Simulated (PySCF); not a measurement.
Gas-phase reaction: 2 GeCl₃ + 3 H₂ ⇌ 2 GeH₃Cl + 4 Cl

Method: PySCF energies (xtb for GFN2) plus ideal-gas RRHO corrections (1 bar). † marks an energy on the PBE0/def2-TZVP geometry and frequencies; other levels use their own. MP2 freezes the core. Open shells (unrestricted): GeCl₃ (multiplicity 2), Cl (multiplicity 2); the rest are closed-shell singlets. GFN2 has no spin-polarisation term. Spin-orbit splitting is ignored; it lowers the true energy and changes the entropy of Cl. B3LYP is the form with VWN-RPA correlation. Ge: all electrons, no relativistic terms. GeCl₃: computed as isolated molecules; such fragments, hydroxides, amides, oligomers or adducts are transient or little studied in the gas. MP2 isn't extrapolated to the basis-set limit.

```csv
level,"ΔH°(298 K), kJ"
B3LYP/def2-TZVP†,?
GFN2-xTB,?
HF/def2-TZVP†,551
MP2/def2-SVP†,?
MP2/def2-TZVPP†,870
PBE/def2-SVP,892
PBE0/def2-QZVP†,851
PBE0/def2-SVP†,?
PBE0/def2-TZVP,855
```

### Question
What belongs in the gaps?

### Answer

- B3LYP/def2-TZVP†, ΔH°(298 K), kJ: 825
- GFN2-xTB, ΔH°(298 K), kJ: 958
- MP2/def2-SVP†, ΔH°(298 K), kJ: 755
- PBE0/def2-SVP†, ΔH°(298 K), kJ: 816
